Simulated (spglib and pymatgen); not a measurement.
## Re3Pt: one structure

A powder of Re₃Pt is hexagonal.

Simulated powder pattern, Mo Kα, λ = 0.71073 Å (kinematic, ideal powder, no thermal factors, no anomalous dispersion; the 18 strongest lines at most, above 1 %, up to 2θ = 45°):

```tsv
2θ (°)	I/Imax (%)
16.96	23
18.54	25
19.35	100
25.23	16
27.24	1.1
29.60	20
32.88	22
34.31	3.1
35.16	23
35.61	16
37.58	3.3
39.28	4.0
41.50	3.5
44.83	7.7
```

**Question.** Index the lines and give the lattice centring and cell parameters.

**Answer.** Centring P, a = b = 5.5641 Å, c = 4.4131 Å, α = β = 90.00°, γ = 120.00°. Lines: 16.96° (2 0 -2 0), 18.54° (0002), 19.35° (2 0 -2 1), 25.23° (2 0 -2 2), 27.24° (3 0 -3 1), 29.60° (2 2 -4 0), 32.88° (2 0 -2 3), 34.31° (4 0 -4 0), 35.16° (2 2 -4 2), 35.61° (4 0 -4 1), 37.58° (0004), 39.28° (4 0 -4 2), 41.50° (2 0 -2 4), 44.83° (4 0 -4 3). The structure behind the pattern has space group P6₃/mmc (No. 194); the lines alone need not fix it.

The structure is the DFT-relaxed one (GGA, GGA+U or r2SCAN) of Materials Project entry mp-862589. Worked out with spglib and pymatgen to 0.01 Å.
